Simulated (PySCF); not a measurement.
Series formyl-X, proton added: substituent effects on one reactive site. All species are isolated molecules in the gas phase. One relaxed conformer stands for each flexible species; it need not be the lowest. The site is fixed along the series; a substituent can offer a better one. Strings in code marks are SMILES. All members: charge +1, multiplicity 1. Level: TPSSh-D3(BJ)/def2-TZVP (PySCF), beside PBE-D3(BJ)/def2-TZVP // TPSSh-D3(BJ)/def2-TZVP (PySCF) at the same geometries.  Orbital energies are measured against the vacuum level.

```csv
species,"LUMO, PBE (eV)","LUMO, TPSSh-D3(BJ) (eV)"
`[H]/[O+]=C\C=O` (O–C–C–O torsion 180°),-11.74,-11.12
`[H]/[O+]=C\C#C`,-10.55,-10.01
`[H]/[O+]=C\B` (H–B–C–O torsion 92°),-10.20,-9.59
`[H]/[O+]=C\C`,-9.91,-9.27
`[H]/[O+]=C\C#CC`,-9.63,withheld
`[H]/[O+]=C\[SeH]` (O–C–Se–H torsion 0°),-9.37,-8.89
```

### Question
Fit y = a + b·x, y being the LUMO at the first level, to the 5 complete rows by least squares, with x = the PBE value in eV. Give a, b and the rms residual, and predict the withheld value.

### Answer
Means of the 5 rows: x̄ = -10.354, ȳ = -9.776 eV. Σ(x − x̄)² = 3.1485 and Σ(x − x̄)(y − ȳ) = 3.0338, so b = 0.964 and a = ȳ − b·x̄ = 0.205 eV. The rms residual is 0.052 eV. At x = -9.63 the line gives -9.08 eV. The run for `[H]/[O+]=C\C#CC` gave -9.18 eV, so the line is off by 0.10 eV, within twice the rms residual.

Codes: PySCF.
